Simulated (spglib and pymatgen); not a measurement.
## TlPbF7 in P2₁/c

Space group P2₁/c (No. 14); a = 8.789 Å, b = 5.458 Å, c = 12.243 Å, α = 90.00°, β = 117.38°, γ = 90.00°

```json
[
 {"atom": "Tl", "site": "4e", "symmetry": "1", "x": "0.1865", "y": "0.7379", "z": "0.2661"},
 {"atom": "Pb", "site": "4e", "symmetry": "1", "x": "0.2682", "y": "0.2344", "z": "0.0409"},
 {"atom": "F", "site": "4e", "symmetry": "1", "x": "0.2965", "y": "0.0639", "z": "0.4086"},
 {"atom": "F", "site": "4e", "symmetry": "1", "x": "0.2979", "y": "0.5333", "z": "0.1532"},
 {"atom": "F", "site": "4e", "symmetry": "1", "x": "0.2739", "y": "0.0387", "z": "0.1907"},
 {"atom": "F", "site": "4e", "symmetry": "1", "x": "0.5307", "y": "0.1676", "z": "0.1206"},
 {"atom": "F", "site": "4e", "symmetry": "1", "x": "0.7641", "y": "0.1055", "z": "0.0453"},
 {"atom": "F", "site": "4e", "symmetry": "1", "x": "0.0033", "y": "0.2464", "z": "0.4459"},
 {"atom": "F", "site": "4e", "symmetry": "1", "x": "0.0432", "y": "0.3934", "z": "0.2337"}
]
```

### Question
Expand the sites to the full conventional cell.

### Answer
36 atoms, in fractional coordinates:

```tsv
atom	x	y	z
Tl	0.1865	0.7379	0.2661
Tl	0.1865	0.7621	0.7661
Tl	0.8135	0.2379	0.2339
Tl	0.8135	0.2621	0.7339
Pb	0.2682	0.2344	0.0409
Pb	0.2682	0.2656	0.5409
Pb	0.7318	0.7344	0.4591
Pb	0.7318	0.7656	0.9591
F	0.2965	0.0639	0.4086
F	0.2965	0.4361	0.9086
F	0.7035	0.5639	0.0914
F	0.7035	0.9361	0.5914
F	0.2979	0.5333	0.1532
F	0.2979	0.9667	0.6532
F	0.7021	0.0333	0.3468
F	0.7021	0.4667	0.8468
F	0.2739	0.0387	0.1907
F	0.2739	0.4613	0.6907
F	0.7261	0.5387	0.3093
F	0.7261	0.9613	0.8093
F	0.4693	0.6676	0.3794
F	0.4693	0.8324	0.8794
F	0.5307	0.1676	0.1206
F	0.5307	0.3324	0.6206
F	0.2359	0.6055	0.4547
F	0.2359	0.8945	0.9547
F	0.7641	0.1055	0.0453
F	0.7641	0.3945	0.5453
F	0.0033	0.2464	0.4459
F	0.0033	0.2536	0.9459
F	0.9967	0.7464	0.0541
F	0.9967	0.7536	0.5541
F	0.0432	0.1066	0.7337
F	0.0432	0.3934	0.2337
F	0.9568	0.6066	0.7663
F	0.9568	0.8934	0.2663
```

Coordinates from mp-1208131 of the Materials Project (computed, not measured). Worked out with spglib and pymatgen to 0.01 Å.
